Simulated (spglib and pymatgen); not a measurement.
Simulated powder pattern, Co Kα, λ = 1.79026 Å (kinematic, ideal powder, no thermal factors, no anomalous dispersion; the 14 strongest lines at most, above 1 %, up to 2θ = 90°):

| 2θ (°) | I/Imax (%) |
|---|---|
| 25.89 | 2.6 |
| 26.52 | 4.1 |
| 37.40 | 100 |
| 37.86 | 53 |
| 44.61 | 1.1 |
| 46.43 | 1.5 |
| 53.23 | 17 |
| 54.61 | 30 |
| 67.16 | 20 |
| 68.07 | 40 |
| 79.77 | 19 |
| 80.90 | 8.6 |

To which candidate does the pattern belong?
A) SrHfO3, Pm-3m (No. 221), a = b = c = 4.1412 Å, α = β = γ = 90.00°
B) SrTiO3, I4/mcm (No. 140), a = b = 5.5223 Å, c = 7.8453 Å, α = β = γ = 90.00°
C) SrRuO3, I4/mcm (No. 140), a = b = 5.5190 Å, c = 7.9920 Å, α = β = γ = 90.00°
D) SrTiO3, Pm-3m (No. 221), a = b = c = 3.9127 Å, α = β = γ = 90.00°

C, SrRuO3, I4/mcm (No. 140), a = b = 5.5190 Å, c = 7.9920 Å, α = β = γ = 90.00°

Other candidates: SrTiO3, DFT-relaxed, Materials Project mp-5229; SrTiO3, DFT-relaxed, Materials Project mp-4651; SrHfO3, DFT-relaxed, Materials Project mp-4551.

The structure is the DFT-relaxed one (GGA, GGA+U or r2SCAN) of Materials Project entry mp-4525. (spglib and pymatgen; tolerance 0.01 Å.)
